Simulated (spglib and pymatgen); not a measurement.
This cell was written in a non-standard basis with a shifted origin.

```yaml
crystal:
  lattice:
    - [2.20762, -2.20762, -5.02563]
    - [0.00000, 4.41524, 0.00000]
    - [6.62286, -2.20762, -5.02563]
  atoms:
    - { symbol: Ge, position: [0.82785, 0.77707, 0.56031] }
    - { symbol: Ge, position: [0.32785, 0.27707, 0.06031] }
    - { symbol: Ge, position: [0.30482, 0.43606, 0.40132] }
    - { symbol: Pr, position: [0.03933, 0.01423, 0.82315] }
    - { symbol: Rh, position: [0.01963, 0.67433, 0.16305] }
```

What is the symmetry of this crystal? Give space group, standard cell and sites.

Tetragonal, point group 4mm, Pearson symbol tI10; the primitive cell holds 5 atoms. Sites, in one of the equivalent choices of origin:

Space group I4mm (No. 107); a = b = 4.4152 Å, c = 10.0513 Å, α = β = γ = 90.00°

| atom | site | symmetry | x | y | z |
|---|---|---|---|---|---|
| Pr | 2a | 4mm | 0.0000 | 0.0000 | 0.0022 |
| Ge | 4b | 2mm. | 0.0000 | 0.5000 | 0.2394 |
| Ge | 2a | 4mm | 0.0000 | 0.0000 | 0.5804 |
| Rh | 2a | 4mm | 0.0000 | 0.0000 | 0.3421 |

Coordinates from mp-13072 of the Materials Project (computed, not measured). (spglib and pymatgen; tolerance 0.01 Å.)
